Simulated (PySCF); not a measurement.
PySCF input:

```python
from pyscf import gto, scf, dft

mol = gto.M(
    atom='''
    C    -1.73209992   -0.03807944    0.20717380
    C    -0.41943778   -0.00922115    0.05016831
    Cl    0.55798338   -1.43856173    0.04393521
    Cl    0.46903202    1.46114021   -0.16677494
    H    -2.30348914    0.87811506    0.20466772
    H    -2.24654642   -0.97814555    0.33955502
    ''',
    basis='def2-tzvpd',
    charge=0,
    spin=0,
    verbose=4,
)

mf = scf.RHF(mol).density_fit(auxbasis='def2-universal-jkfit')
mf.conv_tol = 1e-9
mf.max_cycle = 100
mf.max_memory = 1500
mf.kernel()
if not mf.converged:
    mf = mf.newton()
    mf.kernel(mf.make_rdm1())
mf.analyze()
```

**Question.** Predict the final energy.

**Answer.** -995.91766 Eh (HF/def2-TZVPD).
